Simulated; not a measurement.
DFT, PBE, plane waves, the program's default PAW files: RbGeCl3, atoms displaced (from the phase in space group 11, mp-27369) (Cl6Ge2Rb2), 10 atoms. Basis and mesh were picked for this test and aren't claimed converged.

```
Item                                                        Result
------------------------------  ----------------------------------
cell                            5.83, 6.99, 7.95 Å; 90, 105.9, 90°
distance to the nearest atom                        2.27 to 3.34 Å
task                                                  single point
k mesh                                                       4×4×4
hamiltonian.xc                                                 pbe
kind of files                                                  paw
scf.occupations.method                                 fermi_dirac
scf.occupations.width                                      0.05 eV
output.forces                                                 true
binding of workers (--pin)                                     off
k-point pools (--kpoint-pools)                                   1
memory maximum (--max-ram)                                    8GiB
accuracy                                          medium (default)
basis.precision                                     auto (default)
basis.xc_grid                                          2 (default)
scf.eigensolver.kind                                auto (default)
scf.mixing.algorithm                                auto (default)
scf.mixing.preconditioner                           auto (default)
scf.convergence.dr2_threshold                 3.1187e-07 (default)
scf.lower_state_search                             light (default)
k-points after symmetry                                         36
bands at the start                                              54
electrons                                                       88
plane waves at Γ                                              6101
cutoff (eV)                                                    420
FFT grid                                                  40×48×54
symmetry operations                                              1
```

One run each. The counts of a restarted run leave out the earlier run.

All on 4 threads. Base settings, kept where nothing else is said: earlier_run = none (default) (scf.initial_density.chi_scale, scf.initial_density.normalization, checkpoint.read, checkpoint.density_extrapolation, kpoints.initial_grid not set). The settings tried:
- checkpoint.read = first.ck, earlier_run = first_atom_moved_ang=0.03 orbitals_saved=false
- checkpoint.read = first.ck, earlier_run = first_atom_moved_ang=0.1 orbitals_saved=false
- checkpoint.read = first.ck, earlier_run = first_atom_moved_ang=0 orbitals_saved=true scf.convergence.dr2_threshold=0.001
- checkpoint.read = first.ck, earlier_run = first_atom_moved_ang=0.3 orbitals_saved=false
- checkpoint.read = first.ck, earlier_run = first_atom_moved_ang=0 orbitals_saved=false hamiltonian.xc=lda
- checkpoint.read = first.ck, earlier_run = first_atom_moved_ang=0.1 orbitals_saved=false, checkpoint.density_extrapolation = none
- checkpoint.read = first.ck, earlier_run = first_atom_moved_ang=0 orbitals_saved=false kpoints.mp_grid.grid=2×2×2
- checkpoint.read = first.ck, earlier_run = first_atom_moved_ang=0 orbitals_saved=false scf.convergence.dr2_threshold=0.001
- the base settings
- checkpoint.read = first.ck, earlier_run = first_atom_moved_ang=0.03 orbitals_saved=true, checkpoint.density_extrapolation = none
- checkpoint.read = first.ck, earlier_run = first_atom_moved_ang=0.1 orbitals_saved=false, checkpoint.density_extrapolation = follow_atoms
- kpoints.initial_grid = auto
- scf.initial_density.chi_scale = 0, scf.initial_density.normalization = cell
- scf.initial_density.chi_scale = 0.1

Task: Name the extremes by SCF iterations (all cycles of the run, searches included): fewest, most, and any that don't converge.

Result: Fewest SCF iterations (all cycles of the run, searches included), with those close behind: checkpoint.read = first.ck, earlier_run = first_atom_moved_ang=0 orbitals_saved=true scf.convergence.dr2_threshold=0.001 (2); checkpoint.read = first.ck, earlier_run = first_atom_moved_ang=0 orbitals_saved=false scf.convergence.dr2_threshold=0.001 (3); checkpoint.read = first.ck, earlier_run = first_atom_moved_ang=0 orbitals_saved=false kpoints.mp_grid.grid=2×2×2 (5). Most among those that reach the base run's result: kpoints.initial_grid = auto (11); checkpoint.read = first.ck, earlier_run = first_atom_moved_ang=0.1 orbitals_saved=false, checkpoint.density_extrapolation = none (9); scf.initial_density.chi_scale = 0.1 (9); checkpoint.read = first.ck, earlier_run = first_atom_moved_ang=0.03 orbitals_saved=true, checkpoint.density_extrapolation = none (8); checkpoint.read = first.ck, earlier_run = first_atom_moved_ang=0.3 orbitals_saved=false (8); scf.initial_density.chi_scale = 0, scf.initial_density.normalization = cell (8). All converged.

| setting | SCF iterations (all cycles of the run, searches included) | applications of H to a band | end |
|---|---|---|---|
| checkpoint.read = first.ck, earlier_run = first_atom_moved_ang=0 orbitals_saved=true scf.convergence.dr2_threshold=0.001 | 2 | 13077 | converged |
| checkpoint.read = first.ck, earlier_run = first_atom_moved_ang=0 orbitals_saved=false scf.convergence.dr2_threshold=0.001 | 3 | 29323 | converged |
| checkpoint.read = first.ck, earlier_run = first_atom_moved_ang=0 orbitals_saved=false kpoints.mp_grid.grid=2×2×2 | 5 | 29813 | converged |
| the base settings | 6 | 28864 | converged |
| checkpoint.read = first.ck, earlier_run = first_atom_moved_ang=0.03 orbitals_saved=false | 6 | 33531 | converged |
| checkpoint.read = first.ck, earlier_run = first_atom_moved_ang=0.1 orbitals_saved=false | 7 | 35748 | converged |
| checkpoint.read = first.ck, earlier_run = first_atom_moved_ang=0.1 orbitals_saved=false, checkpoint.density_extrapolation = follow_atoms | 7 | 35748 | converged |
| checkpoint.read = first.ck, earlier_run = first_atom_moved_ang=0 orbitals_saved=false hamiltonian.xc=lda | 7 | 33549 | converged |
| scf.initial_density.chi_scale = 0, scf.initial_density.normalization = cell | 8 | 36513 | converged |
| checkpoint.read = first.ck, earlier_run = first_atom_moved_ang=0.3 orbitals_saved=false | 8 | 38023 | converged |
| checkpoint.read = first.ck, earlier_run = first_atom_moved_ang=0.03 orbitals_saved=true, checkpoint.density_extrapolation = none | 8 | 35913 | converged |
| scf.initial_density.chi_scale = 0.1 | 9 | 41030 | converged |
| checkpoint.read = first.ck, earlier_run = first_atom_moved_ang=0.1 orbitals_saved=false, checkpoint.density_extrapolation = none | 9 | 39305 | converged |
| kpoints.initial_grid = auto | 11 | 34781 | converged |

Keys are those of the program.
